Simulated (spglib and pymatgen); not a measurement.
# SrMnSbF in P4/nmm

Space group P4/nmm, origin choice 1 (No. 129); a = 4.452 Å, b = 4.452 Å, c = 9.604 Å, α = 90.00°, β = 90.00°, γ = 90.00°

```csv
atom,site,symmetry,x,y,z
Sr,2c,4mm,0.5000,0.0000,0.1330
Mn,2b,-4m2,0.5000,0.5000,0.5000
Sb,2c,4mm,0.0000,0.5000,0.3125
F,2a,-4m2,0.0000,0.0000,0.0000
```

All Mn atoms are moved by 0.15 Å along [111], the rest is kept.

Give the symmetry of the changed crystal and its independent sites.

Monoclinic, point group m (order 2, from 16), Pearson symbol mS16. Geometry alone; nothing is said of energy. Sites in one of the equivalent settings:

Space group Cm (No. 8); a = b = 6.2959 Å, c = 9.6036 Å, α = β = γ = 90.00°

```json
[
 {"atom": "Sr", "site": "2a", "symmetry": "m", "x": "0.0000", "y": "0.5000", "z": "0.8670"},
 {"atom": "Sr", "site": "2a", "symmetry": "m", "x": "0.0000", "y": "0.0000", "z": "0.1330"},
 {"atom": "Mn", "site": "4b", "symmetry": "1", "x": "0.2631", "y": "0.2500", "z": "0.5131"},
 {"atom": "Sb", "site": "2a", "symmetry": "m", "x": "0.0000", "y": "0.5000", "z": "0.3125"},
 {"atom": "Sb", "site": "2a", "symmetry": "m", "x": "0.0000", "y": "0.0000", "z": "0.6875"},
 {"atom": "F", "site": "4b", "symmetry": "1", "x": "0.2500", "y": "0.2500", "z": "0.0000"}
]
```

Structure: Materials Project mp-1080128, relaxed with DFT. By spglib and pymatgen, symprec 0.01 Å.
